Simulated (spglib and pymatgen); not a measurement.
An unreduced description of a crystal follows.

```xyz
36
Lattice="0.0000 0.0000 7.6908 0.0000 -14.6334 7.6908 7.4574 14.6334 -7.6908" Properties=species:S:1:pos:R:3 pbc="T T T"
Si     4.6832     2.1625     5.5853
Si     6.7859     9.4792    -1.7014
Si     3.0572     3.3660     1.7399
Si     6.7859     3.3660    -1.7014
Si     1.8904    -0.8941     4.9904
Si     4.6832    -3.9507     5.5853
Si     3.8015    -0.8941     0.9710
Si     5.6191    -0.8941     2.7388
Si     0.9545    -3.9507     2.1440
Si     0.9545   -12.4708     9.8347
Si     5.8499     6.4226     1.1450
Si     3.9388     6.4226    -2.8744
Si     0.0728    -0.8941     6.7582
Si     0.2101    -8.2108    10.6036
Si     3.0572    -5.1542     9.4306
Si     2.1213    -8.2108     6.5842
Y      5.9775    11.5210     0.5321
Y      7.1287    11.8731    -3.2771
Y      6.7965     6.4226    -1.9935
Y      1.7629   -10.4290    12.0682
Y      3.4000    -2.7603     3.3156
Y      2.2488     1.3242    -0.4937
Y      0.6117    -6.3446     8.2590
Y      7.1287     0.9721     4.4136
Y      4.3404     4.5564    -0.5298
Y      0.6117   -10.0770     8.2590
Y      3.4000     0.9721     3.3156
Y      5.4915     4.2043     3.3517
Y      2.2488    -3.1124     7.1971
Y      0.9438    -0.8941     1.8519
Y      4.3404     8.2888    -0.5298
Y      5.9775     1.3242     0.5321
Y      5.4915     8.6409    -4.3390
Y      4.6725    -0.8941     5.8773
Y      3.0678    -8.2108     9.7227
Y      1.7629    -5.9925     4.3775
```

Problem. What is the symmetry of this crystal? Give space group, standard cell and sites.

Solution. Orthorhombic, point group mmm, Pearson symbol oP36; the primitive cell holds 36 atoms. Sites, in one of the equivalent choices of origin:

Space group Pnma (No. 62); a = 7.457 Å, b = 14.633 Å, c = 7.691 Å, α = β = γ = 90.00°

```tsv
atom	site	symmetry	x	y	z
Y	8d	1	0.1869	0.6225	0.3214
Y	8d	1	0.4674	0.0984	0.3167
Y	4c	.m.	0.1424	0.2500	0.4883
Si	8d	1	0.1410	0.0411	0.5263
Si	4c	.m.	0.0155	0.2500	0.8964
Si	4c	.m.	0.2592	0.2500	0.1262
```

Coordinates from mp-1199890 of the Materials Project (computed, not measured). By spglib and pymatgen, symprec 0.01 Å.
